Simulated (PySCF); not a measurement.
Gas-phase reaction: CH3OCH3 + C2H2 (acetylene) + O ⇌ 2 CH3CHO (ethanal)

Energies from PySCF, thermal terms from the rigid-rotor harmonic-oscillator model, ideal gas at 1 bar. Table values come from the NASA 1993 polynomials. † marks an energy on the PBE0/def2-TZVP geometry and frequencies; other levels use their own. CCSD(T) freezes the core. 6-31G* has spherical d functions here. Open shells (unrestricted): O (multiplicity 3, electronic degeneracy 9); the rest are closed-shell singlets. Spin-orbit splitting is ignored; it lowers the true energy and changes the entropy of O. CCSD(T) isn't extrapolated to the basis-set limit; its ΔH°(298 K) is -611.9 kJ in def2-SVP and -607.7 kJ in def2-TZVPP. The harmonic model lacks anharmonicity and excited electronic states, which grow with temperature; levels with a mode under 35 cm⁻¹ are left out. Internal rotation in CH3OCH3, CH3CHO (ethanal) is treated as a harmonic vibration of one conformer, which makes the entropy rough.

```json
[
 {"level": "table", "ΔH°(298 K), kJ": "-625.6", "minus table": "-", "ΔG°(1400 K), kJ": "-468.3"},
 {"level": "CCSD(T)/def2-TZVPP†", "ΔH°(298 K), kJ": "-607.7", "minus table": "17.9", "ΔG°(1400 K), kJ": "-453.8"},
 {"level": "HF/6-31G*", "ΔH°(298 K), kJ": "-428.4", "minus table": "197.2", "ΔG°(1400 K), kJ": "-278.2"},
 {"level": "M06-2X/def2-TZVP†", "ΔH°(298 K), kJ": "-618.9", "minus table": "6.7", "ΔG°(1400 K), kJ": "-465.0"},
 {"level": "PBE/def2-TZVP†", "ΔH°(298 K), kJ": "-682.6", "minus table": "-57.0", "ΔG°(1400 K), kJ": "-528.8"},
 {"level": "PBE0/def2-SVP†", "ΔH°(298 K), kJ": "-663.9", "minus table": "-38.3", "ΔG°(1400 K), kJ": "-510.0"}
]
```
